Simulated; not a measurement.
# 2H-ScI2 monolayer in a perpendicular field, part 2 of 2

Wanted: the out-of-plane response of the 2H-ScI2 monolayer. A positive field points along +c.

Plane-wave DFT, PBE-D3(BJ), built-in PAW (set soft_1); PAW set soft_1.

So far. Step 2 (Relaxing the slab): The lattice constant a goes from 3.988 to 3.911 Å.

**3. Atoms held, field 0**

A sawtooth potential applies the field, turning back in the middle of the vacuum. With the dipole correction the typed value is the field outside the slab. The induced dipole is small, so the SCF threshold is tight.

The cell differs from the one that the last finished run ended in (c 38.824 → 21.801 Å).

File input.yaml:

```yaml
crystal:
  lattice:
    - [3.9109314903, 0.0, 0.0]
    - [-1.9554657451, 3.386966023, 0.0]
    - [0.0, 0.0, 21.8010549044]
  atoms:
    - { symbol: I, position: [0.3333333333, 0.6666666667, 0.4128240601] }
    - { symbol: Sc, position: [0.0, 0.0, 0.5], spin: 0.56 }
    - { symbol: I, position: [0.3333333333, 0.6666666667, 0.5871759399] }
magnetization:
  spin_polarized: true
kpoints:
  mp_grid: { grid: [12, 12, 1] }
  band_path:
    path: [[0, 0, 0], [0.5, 0, 0], [0.33333333, 0.33333333, 0], [0, 0, 0]]
    npoints: 16
hamiltonian:
  xc: pbe
  dispersion: d3bj
  pseudopotentials: { kind: paw, paw: { folder: soft_1 } }
scf:
  occupations: { method: fermi_dirac, width: 0.02585 }
  convergence: { dr2_threshold: 1.0e-10 }
efield:
  axis: 3
  dipole_correction: true
  ramp_position: 0.97
  ramp_width: 0.06
  amplitude: 0
output:
  dos: { projected: true, e_range: [-6, 5] }
  write_potential: true
  write_density: true
  volumetric_format: npy
  elf: true
```

The run is started by

```sh
$ dft run input.yaml --threads 2 --pin off --max-ram 3072MiB --backend cpu --events-out ev --progress --plain --runs-dir out
```

Numbers of over 12 decimals in the logs are rounded to 6 here.

The log of the run:

```text
[...]
Crystal: 3 atoms, lattice volume = 288.781 Å³
Basis set: ecut = 420 eV, 5725 PW (Γ)
Bands: 28, of which v1, the nominal top of the filled ones, is band 23 counted from 1 (22 counted from 0)
Symmetry: 6 space group operations
k-points: 19 of 144 (time reversal used)
[...]
Starting moments: Σ|m| = 0.56 μB on 1 of 3 sites
[...]
SCF iter   1: F=—  HF=-17166.053669 eV  |F-HF|=—  |Δ(HF+E_count)|=         —  Δρ=6.08e-3 (↑6.08e-3 ↓5.37e-3)  dr2=7.77e-1  dr2_m=3.52e-2  M=0.341 μB ∫|m|=0.355 μB  β_m=0.77  ethr=1.63e-3  p=0.000 e·Å  D=2.84e-14 V/Å  ΔV_dip=-0.00 eV  dr2_dipole=9.37e-10  V_vac-E_F(+/−)=4.65/4.65 eV  ⟨swp⟩=1.1  Hψ=7428  notcnv=0
[...]
efield: sawtooth ramp at fractional position 0.9700 (set: `efield.ramp_position`, or a place that a band, a saddle search or an elastic batch's reference lends), width 0.0600; the density the first Hamiltonian is built on has a dipole p = 0.000 e·Å; the dipole correction subtracts the counter field D = 2.84e-14 V/Å, which shifts the + side's vacuum level by -0.00 eV against the − side's; the planar-averaged density in the ramp window peaks in size at 1.2e-6 e/Å³
[...]
SCF iter   2: F=—  HF=-17165.984387 eV  |F-HF|=—  |Δ(HF+E_count)|=   6.93e-2  Δρ=3.10e-3 (↑3.10e-3 ↓2.70e-3)  dr2=1.66e-1  dr2_m=1.50e-3  M=0.417 μB ∫|m|=0.428 μB  β_m=0.41  ethr=1.63e-3  p=-0.000 e·Å  D=-5.95e-6 V/Å  ΔV_dip=0.00 eV  dr2_dipole=6.17e-11  V_vac-E_F(+/−)=4.13/4.13 eV  ⟨swp⟩=2.9  Hψ=1530  notcnv=0
density mixer auto → msr1: a metal under ldos (density of states about μ 0.70 of a free-electron gas's, 42 screened modes)
SCF iter   3: F=—  HF=-17165.993868 eV  |F-HF|=—  |Δ(HF+E_count)|=   9.48e-3  Δρ=2.41e-3 (↑1.42e-3 ↓2.41e-3)  dr2=2.94e-2  dr2_m=4.35e-3  M=0.508 μB ∫|m|=0.520 μB  β_m=0.69  ethr=3.68e-4  p=-0.000 e·Å  D=-3.64e-7 V/Å  ΔV_dip=0.00 eV  dr2_dipole=2.56e-13  V_vac-E_F(+/−)=3.74/3.74 eV  ⟨swp⟩=3.6  Hψ=1758  notcnv=0  defer=17
[...]
SCF iter  14: F=-17166.032379 eV  HF=-17166.032379 eV  |F-HF|=2.18e-11  |Δ(HF+E_count)|=  2.47e-10  Δρ=7.52e-8 (↑7.52e-8 ↓5.57e-8)  dr2=6.31e-11  dr2_m=3.51e-12  M=0.990 μB ∫|m|=1.044 μB  ethr=1.00e-12  p=-0.000 e·Å  D=-4.37e-8 V/Å  ΔV_dip=0.00 eV  dr2_dipole=7.54e-15  V_vac-E_F(+/−)=3.68/3.68 eV  ⟨swp⟩=8.8  Hψ=4110  notcnv=0
SCF 1 converged in 14 iterations: F = -17166.032379 eV  dr2 = 6.31e-11
[...]
NSCF: frozen V_eff on 49 k-points
efield: sawtooth ramp at fractional position 0.9700 (kept from the solve that this one continues, or follows in the run), width 0.0600; the density the first Hamiltonian is built on has a dipole p = -0.000 e·Å; the dipole correction subtracts the counter field D = -4.37e-8 V/Å, which shifts the + side's vacuum level by +0.00 eV against the − side's; the planar-averaged density in the ramp window peaks in size at 1.2e-6 e/Å³
SCF converged after 14 iterations
Magnetization: 0.9903 μB (22.9951 up, 22.0049 down)
Absolute magnetization: 1.0455 μB (∫|ρ↑−ρ↓|, with the PAW one-centre terms)
[...]
Per-site moments (μB) at R_I (Å): [(-0.000714685, 1.217432), (0.573026, 1.217432), (-0.00071467, 1.217432)]
Free energy (F): -17166.032379 eV
[...]
Internal energy: -17166.031610 eV  (E = F + TS)
E sigma→0 (E₀):  -17166.031994 eV
Entropy (-TS):   -0.000769 eV (-0.256 meV/atom)
Fermi energy:    0.638564 eV
Dipole field:    D = 0.000000 V/Å  (p = 0.000000 e·Å, saw-weighted, corrected)
Work function:   Φ+ = 3.6810 eV   Φ− = 3.6810 eV
Levels:          The Fermi level and band energies are counted from a zero that moves with the ramp; work functions are not
[...]
--- Band table (eV; the first three rows and the last of 38) ---
  k-point 0 ↑: bands = [... 19 lower, -2.1747, -1.7506, -1.7506, 0.5464, 1.6623, 1.6623, 1.9059, 1.9059, ... 1 higher]
  k-point 1 ↑: bands = [... 19 lower, -2.1960, -2.0162, -1.8426, 0.5209, 1.5927, 1.6576, 1.8745, 1.9872, ... 1 higher]
  k-point 2 ↑: bands = [... 19 lower, -2.6189, -2.2572, -2.0706, 0.3993, 1.5283, 1.6703, 1.8920, 2.1784, ... 1 higher]
  k-point 18 ↓: bands = [... 19 lower, -3.9632, -3.8878, -2.6111, 1.5193, 2.4274, 2.4646, 2.9508, 3.1331, ... 1 higher]
```

It took 33 s on 2 threads of Arm Neoverse V2, shared host; peak memory 0.69 GiB; 65 s of CPU time.

Numbers from this step:

| Quantity | Value |
| --- | --- |
| energy at zero smearing | -17166.0320 eV |
| total moment | 0.9903 μB |
| site moments | -7.15e-4, 0.5730, -7.15e-4 μB |
| dipole along the normal | 8.54e-8 e·Å |
| gap along the path | 0.0706 eV |
| ionisation energy, upper face | 3.703 eV |
| electron affinity, upper face | 3.633 eV |
| gap, the smaller of path and mesh | 0.07057 eV |

Running mean over a fixed 2.8 Å (it still follows the layers) of the planar mean; the ramp of the sawtooth is left out. Table of electron's electrostatic potential energy less the Fermi level by z:

z (Å), electron's electrostatic potential energy less the Fermi level (eV) and a bar from the least value:
```
      3.0       3.68 ##############################
      3.5       3.68 ##############################
      4.0       3.68 ##############################
      4.5       3.68 ##############################
      5.0       3.68 ##############################
      5.5       3.67 ##############################
      6.0       3.62 ##############################
      6.5       3.42 #############################
      7.0       2.49 ###########################
      7.5       0.60 #####################
      8.0      -1.44 ###############
      8.5      -3.20 ##########
      9.0      -4.49 ######
      9.5      -6.12 ##
     10.0      -6.72 
     10.5      -6.14 ##
     11.0      -5.85 ###
     11.5      -6.43 #
     12.0      -6.68 
     12.5      -5.49 ####
     13.0      -3.95 ########
     13.5      -2.60 ############
     14.0      -0.62 ##################
     14.5       1.39 #######################
     15.0       3.02 ############################
     15.5       3.53 ##############################
     16.0       3.65 ##############################
     16.5       3.67 ##############################
     17.0       3.68 ##############################
     17.5       3.68 ##############################
     18.0       3.68 ##############################
     18.5       3.68 ##############################
```

The density of states has structure finer than the step of the table below, so its rows give means over 0.2 eV, whole bins alone (the curve runs from -6 to 1.58 eV). Peaks (eV: height): total -4.81: 7.20, -3.66: 6.57, -3.44: 8.50, -3.27: 27.7, 1.03: 7.88, 1.44: 10.3; up -4.81: 4.87, -3.66: 4.49, -3.30: 19.3, -0.43: 2.67, 1.03: 7.88, 1.25: 4.84; down -4.73: 4.37, -3.63: 4.89, -3.27: 24.5, 1.44: 6.34.

The density of states by energy, zero at the Fermi level of the run, which the smearing sets inside the gap; means over each step; values in states/eV a cell:

```
energy (eV)  total      up   down
       -5.8   1.83    1.20  0.636
       -5.6   2.88    1.67   1.21
       -5.4   4.06    2.11   1.95
       -5.2   3.81    1.34   2.46
       -5.0   3.83    2.05   1.78
       -4.8   5.30    2.63   2.67
       -4.6   2.51   0.924   1.58
       -4.4   1.87   0.930  0.945
       -4.2   1.96   0.976  0.980
       -4.0   2.25    1.15   1.10
       -3.8   2.87    1.51   1.36
       -3.6   4.57    2.33   2.24
       -3.4   7.20    4.08   3.12
       -3.2   9.95    3.91   6.04
       -3.0   3.30    1.63   1.67
       -2.8   2.12   0.955   1.17
       -2.6   1.01   0.449  0.559
       -2.4  0.370   0.149  0.221
       -2.2      0       0      0
       -2.0      0       0      0
       -1.8      0       0      0
       -1.6      0       0      0
       -1.4      0       0      0
       -1.2      0       0      0
       -1.0      0       0      0
       -0.8  0.621   0.621      0
       -0.6   1.27    1.27      0
       -0.4   1.85    1.85      0
       -0.2   1.11    1.11      0
        0.0  0.234  0.0922  0.142
        0.2   1.17       0   1.17
        0.4   1.90       0   1.90
        0.6   1.50       0   1.50
        0.8   1.01   0.743  0.269
        1.0   3.60    3.60      0
        1.2   3.05    3.05      0
        1.4   5.43    3.73   1.71
```

Projected DOS per atom over height of the atomic layer and energy from the Fermi level. Layers: I Sc I from below.

Values in states/eV, 22 rows by 3 columns, each cell a mean:
```
0.26 4.39 0.26
0.20 2.56 0.20
0.05 1.00 0.05
0.04 1.45 0.04
0.02 0.49 0.02
0.06 1.37 0.06
0.04 0.86 0.04
0.00 0.02 0.00
0.00 0.00 0.00
0.00 0.00 0.00
0.00 0.00 0.00
0.16 0.05 0.16
0.75 0.26 0.75
2.20 0.51 2.20
3.06 0.70 3.06
1.40 0.36 1.40
0.91 0.22 0.91
0.86 0.19 0.86
2.06 0.54 2.06
1.71 0.48 1.71
1.43 0.63 1.43
0.62 0.31 0.62
```
Columns: height of the atomic layer (Å) from 9 to 12.8; rows upwards: energy from the Fermi level (eV) from -5.96 to 1.51.

Projected DOS per atom, spin up over height of the atomic layer and energy from the Fermi level. Layers: I Sc I from below.

Values in states/eV, 22 rows by 3 columns, each cell a mean:
```
0.16 3.26 0.16
0.20 2.55 0.20
0.02 0.20 0.02
0.00 0.00 0.00
0.01 0.21 0.01
0.06 1.37 0.06
0.04 0.86 0.04
0.00 0.02 0.00
0.00 0.00 0.00
0.00 0.00 0.00
0.00 0.00 0.00
0.07 0.02 0.07
0.31 0.12 0.31
1.02 0.26 1.02
1.59 0.38 1.59
0.71 0.19 0.71
0.46 0.12 0.46
0.41 0.10 0.41
0.98 0.27 0.98
0.76 0.20 0.76
0.76 0.35 0.76
0.43 0.23 0.43
```
Columns: height of the atomic layer (Å) from 9 to 12.8; rows upwards: energy from the Fermi level (eV) from -5.96 to 1.51.

Projected DOS per atom, spin down over height of the atomic layer and energy from the Fermi level. Layers: I Sc I from below.

Ten even steps from '0' (0.00 states/eV) to '9' (1.47 states/eV), each cell a mean:
```
070
000
050
090
010
000
000
000
000
000
000
000
202
818
929
414
303
303
717
616
414
101
```
Columns: height of the atomic layer (Å) from 9 to 12.8; rows upwards: energy from the Fermi level (eV) from -5.96 to 1.51.

Deep bands are left out, so band numbers here count from the lowest band kept and differ from the log's. The electronic bands at the labelled points (eV, zero at the Fermi level of the run, which the smearing sets inside the gap; # counts the bands kept):

```
  point  up #7  up #8  up #9  up #10  down #7  down #8  down #9  down #10
      Γ  -0.09   1.02   1.02    1.27     0.66     1.50     1.50      1.60
halfway  -0.47   0.96   1.10    1.38     0.39     1.58     1.62      1.72
      M  -0.85   1.42   1.43    1.81     0.05     2.05     2.07      2.21
halfway  -0.42   1.19   1.58    1.75     0.47     1.97     1.99      2.24
      K  -0.02   0.92   1.60    1.71     0.88     1.79     1.83      2.31
halfway  -0.41   0.85   1.27    1.39     0.46     1.45     1.63      1.94
      Γ  -0.09   1.02   1.02    1.27     0.66     1.50     1.50      1.60
```

Spin density in the ca plane at fractional y = 0.667, with atoms of I within 0.2 Å of it.

Ten even steps from '0' (-0.006 e/Å³) to '9' (0.063 e/Å³), each cell a mean:
```
00000000000000000001112478521110000000000000
00000000000000000001112489631111000000000000
00000000000000000001112368521110000000000000
00000000000000000000011245321000000000000000
00000000000000001100000122210000110000000000
00000000000000001110000011000001111000000000
00000000000000011110000000000000111000000000
00000000000000001110000011100000111000000000
00000000000000000100001122210000010000000000
00000000000000000000011245321100000000000000
```
Columns run along c (16.0 Å, from fractional 0.09 to 0.82 of the cell), rows up along a (3.9 Å). Atoms in or near the plane, at fractional coordinates: I at (0.41, 0.33), I at (0.59, 0.33).

Electrostatic potential energy in the ca plane at fractional y = 0.667, with atoms of I within 0.2 Å of it. With pseudopotentials it is smooth inside the atoms' cores, unlike the true potential.

Ten even steps from '0' (-36 eV) to '9' (4 eV), each cell a mean:
```
99999999999999999999998877889999999999999999
99999999999999999999998877789999999999999999
99999999999999999999998887889999999999999999
99999999999999999987778888888767899999999999
99999999999999999730026899985101589999999999
99999999999999998403403899860141179999999999
99999999999999998317812799850494069999999999
99999999999999998402203899861130179999999999
99999999999999999741137899885202689999999999
99999999999999999987788888888878899999999999
```
Columns run along c (16.0 Å, from fractional 0.09 to 0.82 of the cell; values clipped at the 3rd and 97th percentile), rows up along a (3.9 Å). Atoms in or near the plane, at fractional coordinates: I at (0.41, 0.33), I at (0.59, 0.33).

Valence density in the ca plane at fractional y = 0.667, with atoms of I within 0.2 Å of it. It is the smooth field of the valence electrons, not physical close to the nuclei.

Values in units of 1e0 e/Å³, 6 rows by 16 columns, each cell a mean:
```
0.0 0.0 0.0 0.0 0.0 0.0 0.1 0.1 0.1 0.1 0.1 0.1 0.0 0.0 0.0 0.0
0.0 0.0 0.0 0.0 0.0 0.0 0.1 0.2 0.1 0.1 0.2 0.1 0.0 0.0 0.0 0.0
0.0 0.0 0.0 0.0 0.0 0.0 0.5 1.1 0.3 0.1 0.7 0.9 0.1 0.0 0.0 0.0
0.0 0.0 0.0 0.0 0.0 0.1 2.6 8.6 0.5 0.2 4.8 6.5 0.2 0.0 0.0 0.0
0.0 0.0 0.0 0.0 0.0 0.1 1.9 6.0 0.4 0.2 3.4 4.6 0.2 0.0 0.0 0.0
0.0 0.0 0.0 0.0 0.0 0.0 0.3 0.6 0.2 0.1 0.4 0.5 0.1 0.0 0.0 0.0
```
Columns run along c (16.0 Å, from fractional 0.09 to 0.82 of the cell), rows up along a (3.9 Å). Atoms in or near the plane, at fractional coordinates: I at (0.41, 0.33), I at (0.59, 0.33).

The gap is 0.07 eV, with the valence edge 3.70 eV and the conduction edge 3.63 eV under the upper vacuum level. Spin-orbit coupling, left out in this run, matters for the bands of elements this heavy.

**4. Single point, field 0.1 V/Å**

Changes to input.yaml since step 3:

```diff
@@ -26,7 +26,6 @@
   dipole_correction: true
-  ramp_position: 0.97
-  ramp_width: 0.06
-  amplitude: 0
+  ramp_position: 0.9583
+  ramp_width: 0.0835
+  amplitude: 0.1
 output:
-  dos: { projected: true, e_range: [-6, 5] }
   write_potential: true
@@ -34,2 +33 @@
   volumetric_format: npy
-  elf: true
```

The log of the run:

```text
[...]
Crystal: 3 atoms, lattice volume = 288.781 Å³
Basis set: ecut = 420 eV, 5725 PW (Γ)
Bands: 28, of which v1, the nominal top of the filled ones, is band 23 counted from 1 (22 counted from 0)
Symmetry: 6 space group operations
k-points: 19 of 144 (time reversal used)
[...]
Starting moments: Σ|m| = 0.56 μB on 1 of 3 sites
[...]
k-point 1 ↑: bands = [... 19 lower, -2.1975, -2.0161, -1.8423, 0.5202, 1.5918, 1.6570, 1.8738, 1.9866, ... 1 higher]
  k-point 2 ↑: bands = [... 19 lower, -2.6190, -2.2596, -2.0694, 0.3986, 1.5273, 1.6697, 1.8913, 2.1778, ... 1 higher]
  k-point 18 ↓: bands = [... 19 lower, -3.9642, -3.8877, -2.6113, 1.5187, 2.4268, 2.4638, 2.9500, 3.1326, ... 1 higher]
[key lines of the parts left out:]
SCF converged after 15 iterations
Magnetization: 0.9903 μB (22.9951 up, 22.0049 down)
Free energy (F): -17166.034536 eV
Fermi energy:    0.637927 eV
Dipole field:    D = 0.027042 V/Å  (p = 0.043157 e·Å, saw-weighted, corrected)
```

It took 33 s on 2 threads; peak memory 0.69 GiB.

The dipole is 0.0432 e·Å, and the gap 0.071 eV.

**5. Single point, field -0.1 V/Å**

Changes to input.yaml since step 4:

```diff
@@ -28,3 +28,3 @@
   ramp_width: 0.0835
-  amplitude: 0.1
+  amplitude: -0.1
 output:
```

The log of the run:

```text
[...]
Crystal: 3 atoms, lattice volume = 288.781 Å³
Basis set: ecut = 420 eV, 5725 PW (Γ)
Bands: 28, of which v1, the nominal top of the filled ones, is band 23 counted from 1 (22 counted from 0)
Symmetry: 6 space group operations
k-points: 19 of 144 (time reversal used)
[...]
Starting moments: Σ|m| = 0.56 μB on 1 of 3 sites
[...]
k-point 1 ↑: bands = [... 19 lower, -2.1974, -2.0159, -1.8421, 0.5204, 1.5920, 1.6572, 1.8740, 1.9868, ... 1 higher]
  k-point 2 ↑: bands = [... 19 lower, -2.6189, -2.2595, -2.0692, 0.3988, 1.5274, 1.6699, 1.8914, 2.1780, ... 1 higher]
  k-point 18 ↓: bands = [... 19 lower, -3.9641, -3.8876, -2.6111, 1.5188, 2.4269, 2.4640, 2.9502, 3.1328, ... 1 higher]
[key lines of the parts left out:]
SCF converged after 15 iterations
Magnetization: 0.9903 μB (22.9951 up, 22.0049 down)
Free energy (F): -17166.034536 eV
Fermi energy:    0.638082 eV
Dipole field:    D = -0.027042 V/Å  (p = -0.043156 e·Å, saw-weighted, corrected)
```

It took 34 s on 2 threads; peak memory 0.69 GiB; 66 s of CPU time.

The dipole is -0.0432 e·Å, and the gap 0.070 eV.

**6. Response, atoms held**

This step: plane-wave DFT, PBE-D3(BJ), built-in PAW (set soft_1); response to a field along the normal, atoms held; PAW set soft_1.

The dipoles give the slope, and the difference of two potentials shows where the field is screened.

Numbers from this step:

```yaml
equivalent_conductor_thickness_p_eps_0ae: 5.895 Å
distance_between_the_outer_atoms: 3.801 Å
```

Dipole of the cell against applied field:

```
applied field (V/Å)  dipole of the cell (e·Å)
            -0.1000                   -0.0432
             0.0000                    8.5e-8
             0.1000                    0.0432
```

The total moment stays at 0.990 μB for applied field from -0.1 to 0.1 V/Å.

Local field over the applied field, running mean. From the potentials at -0.1 and 0.1 V/Å; running mean over 2.5 Å. Table of local field over applied field by z:

```
z (Å)  local field over applied field
  4.5                           0.998
  5.0                           0.994
  5.5                           0.983
  6.0                           0.955
  6.5                           0.889
  7.0                           0.766
  7.5                           0.603
  8.0                           0.427
  8.5                           0.260
  9.0                           0.143
  9.5                           0.105
 10.0                           0.113
 10.5                           0.131
 11.0                           0.135
 11.5                           0.125
 12.0                           0.107
 12.5                           0.111
 13.0                           0.181
 13.5                           0.323
 14.0                           0.497
 14.5                           0.671
 15.0                           0.821
 15.5                           0.921
 16.0                           0.970
 16.5                           0.989
 17.0                           0.996
 17.5                           0.999
```

Electrons, planar mean, per unit field. Induced electron density against z:

z (Å), induced electron density (e/Å³ per V/Å) and a bar from the least value:
```
      4.5    0.00001 ###############
      5.0    0.00003 ###############
      5.5    0.00007 ################
      6.0    0.00021 ################
      6.5    0.00057 ##################
      7.0    0.00142 ######################
      7.5    0.00286 ############################
      8.0    0.00334 ##############################
      8.5    0.00139 #####################
      9.0    0.00089 ###################
      9.5    0.00006 ################
     10.0   -0.00143 #########
     10.5   -0.00067 ############
     11.0    0.00001 ###############
     11.5    0.00133 #####################
     12.0    0.00082 ###################
     12.5   -0.00034 ##############
     13.0   -0.00112 ##########
     13.5   -0.00210 ######
     14.0   -0.00346 
     14.5   -0.00225 #####
     15.0   -0.00100 ###########
     15.5   -0.00039 ##############
     16.0   -0.00014 ###############
     16.5   -0.00005 ###############
     17.0   -0.00002 ###############
     17.5   -0.00001 ###############
```

By hand: between -0.1 and 0.1 V/Å the dipole changes by 0.08631 e·Å, a slope of 0.4316 e·Å²/V. A perfect conductor of thickness t has p = ε₀AEt, so t = 180.95 × 0.4316 / 13.246 = 5.90 Å (e/ε₀ = 180.95 V·Å, A in Å²).

The induced dipole is that of a conductor 5.90 Å thick.

**7. What came out**

| Quantity | Value |
| --- | --- |
| gap without field | 0.0706 eV |
| ionisation energy, upper face | 3.70 eV |
| electron affinity, upper face | 3.63 eV |
| equivalent conductor thickness, atoms held | 5.90 Å |

What this shows: The induced dipole equals that of a perfect conductor 5.90 Å thick, while the outer atoms lie 3.80 Å apart; an out-of-plane ε follows only once a thickness t is chosen, by 1 − 1/ε = 5.90 Å / t. The gap stays within 0.01 eV of 0.07 eV over the fields run, up to 0.1 V/Å in size. Semilocal functionals give gaps that are too small, and excitons are not included. The magnetic order is the one reached from the typed start; other orders were not compared. Spin-orbit coupling is left out, which matters for the bands of elements this heavy.

[Logs are printed without paths, hosts, clocks, repeated set-up lines and the standing remarks that a program may print on its own settings, such as how far it seeks lower states.]

[Hosts, paths, dates, database ids (printed as entryN), source tags and the programs' standing remarks are cut or masked in the printed files.]

[Maps of the electrostatic potential energy from the program leave out the sawtooth potential of an applied field or a dipole correction, so their vacuum need not be flat; planar profiles and work functions include it.]

[The density of states shown here was stored with 400 of the rows of the run's finer table, so its peaks can read low, often by over a quarter, or be missed, and its means over a window can be off by a tenth or more.]
